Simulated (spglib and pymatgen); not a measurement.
Input:

```
CELL_PARAMETERS angstrom
      6.15037     0.00000     0.00000
      0.00000     6.09157     0.00000
     -6.07267     0.00000     8.60957
ATOMIC_POSITIONS crystal
  Ba 0.25722 0.50916 0.75167
  Ba 0.74278 0.49084 0.24833
  Ba 0.74278 0.00916 0.74833
  Ba 0.25722 0.99084 0.25167
  La 0.00000 0.00000 0.50000
  La 0.00000 0.50000 0.00000
  Ta 0.50000 0.50000 0.50000
  Ta 0.50000 0.00000 0.00000
  O  0.20592 0.99423 0.77326
  O  0.79408 0.00577 0.22674
  O  0.79408 0.49423 0.72674
  O  0.20592 0.50577 0.27326
  O  0.32344 0.74290 0.53677
  O  0.67656 0.25710 0.46323
  O  0.67656 0.24290 0.96323
  O  0.32344 0.75710 0.03677
  O  0.29862 0.28163 0.53623
  O  0.70138 0.71837 0.46377
  O  0.70138 0.78163 0.96377
  O  0.29862 0.21837 0.03623
```

**Question.** Reduce this cell to its standard setting and name the space group.

**Answer.** Monoclinic, point group 2/m, Pearson symbol mP20; the primitive cell holds 20 atoms. Sites, in one of the equivalent choices of origin:

Space group P2₁/c (No. 14); a = 6.1504 Å, b = 6.0916 Å, c = 10.5358 Å, α = γ = 90.00°, β = 125.20°

```csv
atom,site,symmetry,x,y,z
Ba,4e,1,0.7428,0.4908,0.2483
La,2c,-1,0.0000,0.0000,0.5000
Ta,2b,-1,0.5000,0.5000,0.5000
O,4e,1,0.2059,0.5058,0.2733
O,4e,1,0.3234,0.7571,0.0368
O,4e,1,0.2986,0.2184,0.0362
```

Coordinates from mp-557713 of the Materials Project (computed, not measured). By spglib and pymatgen, symprec 0.01 Å.
